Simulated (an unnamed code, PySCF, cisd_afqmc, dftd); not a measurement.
System: C2N2, charge 0, singlet. C2N2 (SMILES N#CC#N).
B3LYP-D3(BJ)/def2-TZVP minimum from the unnamed code:
```xyz
4

N      0.0000     0.0000    -1.8403
C      0.0000     0.0000    -0.6880
C      0.0000     0.0000     0.6880
N      0.0000     0.0000     1.8403
```
Charge 0, spin multiplicity 1.

Quantity: enthalpy of formation at 298 K (by atomisation, with ideal-gas terms from PySCF's Hessian at B3LYP-D3(BJ)/def2-TZVP and the atoms' measured values of the G2/97 table; no spin-orbit terms), in kcal/mol. Radicals and triplets start from unrestricted determinants; spin-orbit coupling is neglected. Correlated methods leave the cores frozen. Rows without X2C or -DK are non-relativistic. The Monte Carlo rows (phaseless AFQMC, CISD trial, step 0.005/hartree) carry one-sigma bars that omit the constraint's bias. Outlying blocks are dropped, and bars are widened where a walk drifts. Over all cases where full CI ran beside it in this data, AFQMC minus full CI had a median of +0.1 mEh and passed +0.4 mEh in a tenth of the cases. CBS(X,Y): correlation extrapolated as X^-3, Hartree-Fock from the larger set (Q,5: extrapolated as (X+1)exp(-9√X)). A bracket is a step between two methods taken in the basis named. The functionals are non-relativistic, so their misses hold any scalar relativity. Double hybrids freeze cores in their MP2 part. 'core' is core correlation in cc-pwCVTZ, 'X2C' scalar relativity in cc-pVTZ-DK, both at CCSD(T). The restricted determinant of C2N2 (N#CC#N, singlet) is unstable towards broken spin symmetry in at least one set run.

Measured: 74.1 kcal/mol, 310.1 kJ/mol (Active Thermochemical Tables 1.112 (ions: stationary electron), as tabulated in the package chemicals); atomic spin-orbit terms, which the calculations lack, would raise the computed values.

| level | program | enthalpy of formation at 298 K (kcal/mol) | error against that value |
|---|---|---|---|
| HF/cc-pVTZ | unnamed code | 283.8 | 209.7 |
| HF/cc-pVQZ | unnamed code | 282.3 | 208.2 |
| r2SCAN-D3(BJ)/def2-TZVPD | unnamed code + dftd3 | 77.4 | 3.3 |
| CAM-B3LYP-D3(BJ)/def2-TZVPD | unnamed code + dftd3 | 73.5 | -0.6 |
| CAM-B3LYP/def2-TZVPD | unnamed code | 74.6 | 0.5 |
| wB97X-V/def2-TZVPD | unnamed code | 75.7 | 1.6 |
| B2PLYP-D3(BJ)/def2-TZVPD | unnamed code + dftd3 | 70.7 | -3.4 |
| CCSD/cc-pV5Z | unnamed code | 101.7 | 27.6 |
| CCSD/CBS(cc-pVQZ,cc-pV5Z) | unnamed code | 98.4 | 24.3 |
| CCSD(T)/cc-pVQZ | unnamed code | 85.4 | 11.3 |
| CCSD(T)/CBS(cc-pVTZ,cc-pVQZ) + core + X2C | unnamed code | 75.0 | 0.9 |
| CCSDT(Q)/cc-pVTZ | unnamed code | 96.3 | 22.2 |
| CCSD(T)/CBS(cc-pVQZ,cc-pV5Z) + [AFQMC/CISD - CCSD(T)]/cc-pVDZ + core + X2C | unnamed code + cisd_afqmc | 73.9 ± 0.3 | -0.2 |
| CCSD(T)/CBS(cc-pVQZ,cc-pV5Z) + [AFQMC/CISD - CCSD(T)]/cc-pVTZ + core + X2C | unnamed code + cisd_afqmc | 74.4 ± 0.3 | 0.3 |
| CCSD(T)/CBS(cc-pVQZ,cc-pV5Z) + [CCSDT(Q) - CCSD(T)]/cc-pVTZ + core + X2C | unnamed code | 74.2 | 0.1 |
